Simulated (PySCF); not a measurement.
Constitutional and geometric isomers with formula H6O2Si3. Isolated molecules, 0 K electronic values unless said otherwise. One relaxed conformer stands for each flexible species; it need not be the lowest. Strings in code marks are SMILES.

The T1 excitation (TDA) from two functionals at the same geometries (B3LYP-D3(BJ)/def2-TZVP), both in PySCF: PBE-D3(BJ)/def2-TZVP and ωB97X-D3(BJ)/def2-TZVP. Excitations are Tamm–Dancoff values on a coarser integration grid. The basis has no diffuse functions, so Rydberg states are missing or too high.

```csv
species,ωB97X-D3(BJ)/def2-TZVP (eV)
`O1[SiH2]O[SiH2][SiH2]1`,5.46
"`O=[SiH]O[SiH2][SiH3]` (O–Si–O–Si torsion 0°, Si–O–Si–Si torsion 0°)",5.42
"`[Si@H](O)([SiH3])[SiH]=O` (O–Si–Si–Si torsion 119°, Si–Si–O–H torsion -2°)",3.29
"`O=[Si](O)[SiH2][SiH3]` (Si–Si–O–H torsion -178°, O–Si–Si–Si torsion -108°)",4.61
`O[SiH]1[SiH2]O[SiH2]1` (H–O–Si–Si torsion 44°),4.15
`O[Si@@]1([SiH3])O[SiH2]1` (H–O–Si–Si torsion 178°),3.89
"`O[SiH2][Si@@H]1O[SiH2]1` (H–O–Si–Si torsion 178°, O–Si–Si–Si torsion -139°)",3.82
"`O=[Si]([SiH3])[SiH2]O` (Si–Si–Si–O torsion 1°, Si–Si–O–H torsion -179°)",2.75
`[Si@H]1(O)[SiH2][SiH2]O1` (H–O–Si–Si torsion 179°),4.93
`O[SiH](O)[SiH]=[SiH2]`,1.71
```

Task: What does PBE-D3(BJ)/def2-TZVP give for each?

Result: 
- `O1[SiH2]O[SiH2][SiH2]1`: 4.77
- `O=[SiH]O[SiH2][SiH3]` (O–Si–O–Si torsion 0°, Si–O–Si–Si torsion 0°): 4.63
- `[Si@H](O)([SiH3])[SiH]=O` (O–Si–Si–Si torsion 119°, Si–Si–O–H torsion -2°): 2.78
- `O=[Si](O)[SiH2][SiH3]` (Si–Si–O–H torsion -178°, O–Si–Si–Si torsion -108°): 3.83
- `O[SiH]1[SiH2]O[SiH2]1` (H–O–Si–Si torsion 44°): 3.63
- `O[Si@@]1([SiH3])O[SiH2]1` (H–O–Si–Si torsion 178°): 3.31
- `O[SiH2][Si@@H]1O[SiH2]1` (H–O–Si–Si torsion 178°, O–Si–Si–Si torsion -139°): 3.23
- `O=[Si]([SiH3])[SiH2]O` (Si–Si–Si–O torsion 1°, Si–Si–O–H torsion -179°): 2.33
- `[Si@H]1(O)[SiH2][SiH2]O1` (H–O–Si–Si torsion 179°): 4.45
- `O[SiH](O)[SiH]=[SiH2]`: 1.69
Over these rows, drawn at random from the members with no instability flagged (it was tested for open shells, ions and some series alone), PBE minus ωB97X-D3(BJ): mean -0.54 eV, from -0.79 eV to -0.02 eV.
